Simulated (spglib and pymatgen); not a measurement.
TbAl₃ in P6₃/mmc

Space group P6₃/mmc (No. 194); a = b = 6.2759 Å, c = 4.5865 Å, α = β = 90.00°, γ = 120.00°

```
atom  site  symmetry       x       y       z
----  ----  --------  ------  ------  ------
Tb      2d      -6m2  0.6667  0.3333  0.2500
Al      6h       mm2  0.1451  0.2902  0.2500
```

Q: Generate every atomic position in the conventional cell.

A: 8 atoms, in fractional coordinates:

```csv
atom,x,y,z
Tb,0.3333,0.6667,0.7500
Tb,0.6667,0.3333,0.2500
Al,0.1451,0.2902,0.2500
Al,0.1451,0.8549,0.2500
Al,0.2902,0.1451,0.7500
Al,0.7098,0.8549,0.2500
Al,0.8549,0.1451,0.7500
Al,0.8549,0.7098,0.7500
```

The structure is the DFT-relaxed one (GGA, GGA+U or r2SCAN) of Materials Project entry mp-867232. (spglib and pymatgen; tolerance 0.01 Å.)
